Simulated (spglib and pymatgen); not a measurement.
# Ce2InCu2 in P4/mbm

Space group P4/mbm (No. 127); a = b = 7.655 Å, c = 3.799 Å, α = β = γ = 90.00°

```csv
atom,site,symmetry,x,y,z
Ce,4h,m.2m,0.1789,0.3211,0.5000
In,2a,4/m..,0.0000,0.0000,0.0000
Cu,4g,m.2m,0.3823,0.1177,0.0000
```

Problem. How many optical modes are there at Γ, of which symmetry, and which show in IR and Raman spectra?

Solution. Point group 4/mmm, 10 atoms in the primitive cell, 30 modes. Γ = 2A1g + 2A2g + 2B1g + 2B2g + 2Eg + A1u + 3A2u + 2B1u + 6Eu. Acoustic: A2u + Eu. IR active: 2A2u + 5Eu. Raman active: 2A1g + 2B1g + 2B2g + 2Eg. Silent: 2A2g + A1u + 2B1u. (Labels as in phonopy's character tables, standard setting.)

Problem. Can this crystal be polar, piezoelectric or chiral, and how many independent tensor components has it?

Solution. 
```
Quantity                                                                               Result
------------------------  -------------------------------------------------------------------
Point group                                                                             4/mmm
Centre of inversion                                                                       yes
Chiral (Sohncke) group                                                                     no
Spontaneous polarisation                                                            forbidden
Dielectric tensor                                       2 independent; non-zero ε11, ε22, ε33
Piezoelectric tensor                                                                 all zero
Elastic tensor            6 independent; non-zero C11, C12, C13, C22, C23, C33, C44, C55, C66
```

(Cartesian frame: a along x, b in the xy plane; Voigt indices.)

The structure is the DFT-relaxed one (GGA, GGA+U or r2SCAN) of Materials Project entry mp-1206783. Analysis: spglib and pymatgen, 0.01 Å.
